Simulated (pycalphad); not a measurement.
# Effect of Mg content in Al-Mg

Computed with pycalphad from the COST 507 light-alloy database (1999), at 1 atm. The database dates from 1999; later assessments differ in places, in temperatures and in the compounds included. Amounts are mole fractions of atoms.

| alloy | liquidus (°C) | first solid | solidus (°C) | phases at 447 °C |
|---|---|---|---|---|
| Al-20.92Mg (wt.%) | ___ | ___ | ___ | ___ |
| Al-42.83Mg (wt.%) | 456 | ALMG_GAMMA | 449 | ALMG_GAMMA 0.70, ALMG_BETA 0.30 |
| Al-65.79Mg (wt.%) | 439 | ALMG_GAMMA | 436 | liquid 1.00 |
| Al-89.89Mg (wt.%) | 597 | hcp | 470 | hcp 1.00 |

**Question.** Fill in the missing entries.

**Answer.** 
- Al-20.92Mg (wt.%), liquidus (°C): 544
- Al-20.92Mg (wt.%), first solid: fcc
- Al-20.92Mg (wt.%), solidus (°C): 450
- Al-20.92Mg (wt.%), phases at 447 °C: fcc 0.72, ALMG_BETA 0.28

Database names, with the compositions (at.%) that they take in these runs: ALMG_BETA: Al 61 Mg 39; ALMG_GAMMA: Mg 48-60 Al 40-52.
